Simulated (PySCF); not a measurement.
Gas-phase reaction: 2 H2 + SiHBr3 → SiH3Br + 2 HBr

Method: PySCF energies plus ideal-gas RRHO corrections (1 bar). The comparison is the NASA 1993 polynomial table, which mixes measured and estimated data. † marks an energy on the PBE0/def2-TZVP geometry and frequencies. MP2 and CCSD(T) freeze the core. All species are closed-shell singlets. B3LYP is the form with VWN-RPA correlation. Br: all electrons, no relativistic terms. MP2 isn't extrapolated to the basis-set limit; its ΔH°(298 K) is 130.4 kJ in def2-SVP and 162.8 kJ in def2-TZVPP. CCSD(T) isn't extrapolated to the basis-set limit; its ΔH°(298 K) is 106.9 kJ in def2-SVP and 137.3 kJ in def2-TZVPP. The harmonic model lacks anharmonicity and excited electronic states, which grow with temperature; levels with a mode under 35 cm⁻¹ are left out. Soft modes under 120 cm⁻¹ make the harmonic entropy rough for SiHBr3. The table's entry may be an old estimate for SiHBr3, SiH3Br (not checked at source).

ΔH° and ΔS° at 298 K: table 152 kJ, 50 J/K; B3LYP/def2-TZVP† 129 kJ, 49 J/K; CCSD(T)/def2-SVP† 107 kJ, 49 J/K; HF/def2-TZVP† 109 kJ, 49 J/K; MP2/def2-SVP† 130 kJ, 49 J/K; MP2/def2-TZVPP† 163 kJ, 49 J/K.

Task: With the heat capacities included, give log10 K at 600, 1200, 1600, 1800, 2000 K for each.

Result: 
| T (K) | table | B3LYP/def2-TZVP† | CCSD(T)/def2-SVP† | HF/def2-TZVP† | MP2/def2-SVP† | MP2/def2-TZVPP† |
|---|---|---|---|---|---|---|
| 600 | -10.8 | -8.9 | -7.0 | -7.2 | -9.1 | -11.9 |
| 1200 | -4.7 | -3.8 | -2.8 | -2.9 | -3.8 | -5.2 |
| 1600 | -3.2 | -2.5 | -1.8 | -1.8 | -2.6 | -3.6 |
| 1800 | -2.7 | -2.1 | -1.4 | -1.5 | -2.1 | -3.1 |
| 2000 | -2.3 | -1.8 | -1.2 | -1.2 | -1.8 | -2.6 |
Ten kJ in ΔG° is worth 0.87 decades in K at 600 K and 0.26 at 2000 K. Holding ΔH° and ΔS° at their 298 K values would give -1.3 (table), -0.8 (B3LYP/def2-TZVP†), -0.2 (CCSD(T)/def2-SVP†) at 2000 K.
